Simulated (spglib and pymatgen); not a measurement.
**Gd$_{2}$Co$_{17}$: one structure**

An unreduced description of a crystal follows.

```
Gd2Co17
1.0
   -8.22953     0.00000     0.00000
   -4.11476    -7.12698    -7.97792
    0.00000     0.00000     7.97792
Co Gd
34 4
Direct
  0.27190   0.59316   0.22344
  0.31500   0.93063   0.91919
  0.77249   0.59197   0.85063
  0.93856   0.75983   0.99839
  0.43856   0.25983   0.99839
  0.56212   0.30707   0.79563
  0.60523   0.92650   0.77334
  0.56212   0.58903   0.07759
  0.98580   0.58903   0.07759
  0.10463   0.42590   0.64436
  0.26776   0.30707   0.79563
  0.31500   0.21259   0.20115
  0.10463   0.92769   0.14615
  0.60523   0.92650   0.05678
  0.10463   0.42590   0.18456
  0.60642   0.42590   0.64436
  0.27070   0.09376   0.81222
  0.60642   0.42590   0.18456
  0.89132   0.63627   0.62483
  0.43856   0.25983   0.49839
  0.60936   0.63627   0.62483
  0.43856   0.75983   0.49839
  0.98580   0.88339   0.37195
  0.77249   0.09376   0.35242
  0.89132   0.93063   0.91919
  0.93856   0.75983   0.49839
  0.26776   0.88339   0.37195
  0.43856   0.75983   0.99839
  0.77249   0.59197   0.31043
  0.60936   0.21259   0.20115
  0.10463   0.92769   0.68635
  0.27070   0.09376   0.35242
  0.27190   0.59316   0.94000
  0.77249   0.09376   0.81222
  0.93856   0.25983   0.74839
  0.27190   0.59316   0.58172
  0.93856   0.25983   0.24839
  0.60523   0.92650   0.41506
```

Q: Determine the space group and list the independent atoms.

A: Hexagonal, point group 6/mmm, Pearson symbol hP38; the primitive cell holds 38 atoms. Sites, in one of the equivalent choices of origin:

Space group P6₃/mmc (No. 194); a = b = 8.230 Å, c = 7.978 Å, α = β = 90.00°, γ = 120.00°

```
atom  site  symmetry       x       y       z
----  ----  --------  ------  ------  ------
Gd      2b      -6m2  0.0000  0.0000  0.2500
Gd      2d      -6m2  0.6667  0.3333  0.2500
Co      4f       3m.  0.3333  0.6667  0.1083
Co      6g     .2/m.  0.5000  0.5000  0.5000
Co     12j       m..  0.0472  0.3764  0.2500
Co     12k       .m.  0.3321  0.1661  0.0201
```

Coordinates from mp-1201816 of the Materials Project (computed, not measured). Worked out with spglib and pymatgen to 0.01 Å.
